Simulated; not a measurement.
Potential energy curve for SH, doublet.

Levels: ROHF/def2-SVP; ROCCSD = unnamed code with CCSD on ROHF/def2-SVP, frozen core; MRCISD+Q = FIC MRCISD+Q on CASSCF(7,5)/def2-SVP, frozen core.

Total energies in hartree (comparable only within one method and basis):

```json
[
 {"R / Å": "1.02", "ROHF": "-397.85787", "ROCCSD": "-397.99086", "MRCISD+Q": "-397.99378"},
 {"R / Å": "1.07", "ROHF": "-397.89292", "ROCCSD": "-398.02614", "MRCISD+Q": "-398.02913"},
 {"R / Å": "1.16", "ROHF": "-397.93255", "ROCCSD": "-398.06631", "MRCISD+Q": "-398.06946"},
 {"R / Å": "1.22", "ROHF": "-397.94672", "ROCCSD": "-398.08093", "MRCISD+Q": "-398.08417"},
 {"R / Å": "1.24", "ROHF": "-397.94980", "ROCCSD": "-398.08417", "MRCISD+Q": "-398.08743"},
 {"R / Å": "1.34", "ROHF": "-397.95591", "ROCCSD": "-398.09123", "MRCISD+Q": "-398.09462"},
 {"R / Å": "1.35", "ROHF": "-397.95584", "ROCCSD": "-398.09126", "MRCISD+Q": "-398.09467"},
 {"R / Å": "1.39", "ROHF": "-397.95457", "ROCCSD": "-398.09045", "MRCISD+Q": "-398.09393"},
 {"R / Å": "1.42", "ROHF": "-397.95274", "ROCCSD": "-398.08900", "MRCISD+Q": "-398.09253"},
 {"R / Å": "1.45", "ROHF": "-397.95027", "ROCCSD": "-398.08694", "MRCISD+Q": "-398.09054"},
 {"R / Å": "1.55", "ROHF": "-397.93856", "ROCCSD": "-398.07686", "MRCISD+Q": "-398.08074"},
 {"R / Å": "1.65", "ROHF": "-397.92341", "ROCCSD": "-398.06380", "MRCISD+Q": "-398.06805"},
 {"R / Å": "1.82", "ROHF": "-397.89430", "ROCCSD": "-398.03959", "MRCISD+Q": "-398.04472"},
 {"R / Å": "2.01", "ROHF": "-397.86140", "ROCCSD": "-398.01441", "MRCISD+Q": "-398.02097"},
 {"R / Å": "2.25", "ROHF": "—", "ROCCSD": "—", "MRCISD+Q": "-397.99824"},
 {"R / Å": "2.42", "ROHF": "—", "ROCCSD": "—", "MRCISD+Q": "-397.98734"},
 {"R / Å": "2.69", "ROHF": "—", "ROCCSD": "—", "MRCISD+Q": "-397.97713"},
 {"R / Å": "2.95", "ROHF": "—", "ROCCSD": "—", "MRCISD+Q": "-397.97254"},
 {"R / Å": "3.27", "ROHF": "—", "ROCCSD": "—", "MRCISD+Q": "-397.97015"},
 {"R / Å": "3.66", "ROHF": "—", "ROCCSD": "—", "MRCISD+Q": "-397.96910"},
 {"R / Å": "4.05", "ROHF": "—", "ROCCSD": "—", "MRCISD+Q": "-397.96875"},
 {"R / Å": "4.74", "ROHF": "—", "ROCCSD": "—", "MRCISD+Q": "-397.96858"}
]
```

Dashes: no converged value, or the column stops at the first point that the program doubted or that broke a chosen test of continuity, which isn't proof of a fault.

The scan ran from 1.02 to 5.35 Å; beyond the distances shown full CI changes its symmetry label. The T1 diagnostic of CCSD on the restricted reference of ROCCSD exceeds 0.045 at 2.25 to 2.42 Å.
